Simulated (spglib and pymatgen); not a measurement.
YMoC₂ in Pnma

Space group Pnma (No. 62); a = 5.703 Å, b = 3.397 Å, c = 10.753 Å, α = β = γ = 90.00°

```csv
atom,site,symmetry,x,y,z
Y,4c,.m.,0.0869,0.2500,0.1378
Mo,4c,.m.,0.0984,0.7500,0.3898
C,4c,.m.,0.1576,0.2500,0.7526
C,4c,.m.,0.2211,0.2500,0.4820
```

**Question.** List all atoms of the conventional cell.

**Answer.** 16 atoms, in fractional coordinates:

| atom | x | y | z |
|---|---|---|---|
| Y | 0.0869 | 0.2500 | 0.1378 |
| Y | 0.4131 | 0.7500 | 0.6378 |
| Y | 0.5869 | 0.2500 | 0.3622 |
| Y | 0.9131 | 0.7500 | 0.8622 |
| Mo | 0.0984 | 0.7500 | 0.3898 |
| Mo | 0.4016 | 0.2500 | 0.8898 |
| Mo | 0.5984 | 0.7500 | 0.1102 |
| Mo | 0.9016 | 0.2500 | 0.6102 |
| C | 0.1576 | 0.2500 | 0.7526 |
| C | 0.3424 | 0.7500 | 0.2526 |
| C | 0.6576 | 0.2500 | 0.7474 |
| C | 0.8424 | 0.7500 | 0.2474 |
| C | 0.2211 | 0.2500 | 0.4820 |
| C | 0.2789 | 0.7500 | 0.9820 |
| C | 0.7211 | 0.2500 | 0.0180 |
| C | 0.7789 | 0.7500 | 0.5180 |

The structure is the DFT-relaxed one (GGA, GGA+U or r2SCAN) of Materials Project entry mp-1189984. By spglib and pymatgen, symprec 0.01 Å.
